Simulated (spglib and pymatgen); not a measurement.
Simulated powder pattern, Co Kα, λ = 1.79026 Å (kinematic, ideal powder, no thermal factors, no anomalous dispersion; the 14 strongest lines at most, above 1 %, up to 2θ = 90°):

| 2θ (°) | I/Imax (%) |
|---|---|
| 32.22 | 13 |
| 32.33 | 17 |
| 35.66 | 28 |
| 40.46 | 100 |
| 40.55 | 30 |
| 48.74 | 49 |
| 56.35 | 9.0 |
| 59.71 | 13 |
| 61.04 | 15 |
| 65.21 | 15 |
| 67.43 | 7.4 |
| 71.40 | 16 |
| 81.74 | 13 |
| 85.43 | 24 |

Which structure gives this pattern?
(A) Ba(FeSb3)4, Im-3 (No. 204), a = b = c = 9.2470 Å, α = β = γ = 90.00°
(B) Ca(FeSb3)4, Im-3 (No. 204), a = b = c = 9.1590 Å, α = β = γ = 90.00°
(C) Ce3ZrSb5, P6₃/mcm (No. 193), a = b = 9.5415 Å, c = 6.3728 Å, α = β = 90.00°, γ = 120.00°
(D) CeFeSb2, P4/nmm, origin choice 1 (No. 129), a = b = 4.3386 Å, c = 9.6456 Å, α = β = γ = 90.00°

D, CeFeSb2, P4/nmm, origin choice 1 (No. 129), a = b = 4.3386 Å, c = 9.6456 Å, α = β = γ = 90.00°

Other candidates: Ce3ZrSb5, DFT-relaxed, Materials Project mp-1213800; Ca(FeSb3)4, DFT-relaxed, Materials Project mp-13464; Ba(FeSb3)4, DFT-relaxed, Materials Project mp-1189647.

Coordinates from mp-1079507 of the Materials Project (computed, not measured). Analysis: spglib and pymatgen, 0.01 Å.
